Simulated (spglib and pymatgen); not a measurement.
```cif
data_Dy2Ge4Rh4
_chemical_formula_sum 'Dy2 Ge4 Rh4'
_space_group_name_H-M_alt 'I4/mmm'
_space_group_IT_number 139
_space_group_name_Hall '-I 4 2'
_cell_length_a 4.10334
_cell_length_b 4.10334
_cell_length_c 10.29460
_cell_angle_alpha 90.000
_cell_angle_beta 90.000
_cell_angle_gamma 90.000
loop_
_atom_site_label
_atom_site_type_symbol
_atom_site_symmetry_multiplicity
_atom_site_Wyckoff_symbol
_atom_site_fract_x
_atom_site_fract_y
_atom_site_fract_z
_atom_site_occupancy
Dy1 Dy 2 a 0.00000 0.00000 0.00000 1
Ge1 Ge 4 e 0.00000 0.00000 0.37856 1
Rh1 Rh 4 d 0.00000 0.50000 0.25000 1
```

**Question.** What layers does a cut along (100) meet, and what is the surface unit cell?

**Answer.** Surface mesh 4.103 Å × 10.295 Å, angle 90.0°, area 42.24 Å². The stacking repeats (up to a lateral shift) every 2.052 Å. Layers (atoms within 0.1 Å grouped), per mesh:

```json
[
 {"layer": "1", "height (Å)": "0.00", "atoms": "Dy Ge2 Rh2", "gap to next (Å)": "2.05"}
]
```

The structure is the DFT-relaxed one (GGA, GGA+U or r2SCAN) of Materials Project entry mp-4337. Worked out with spglib and pymatgen to 0.01 Å.
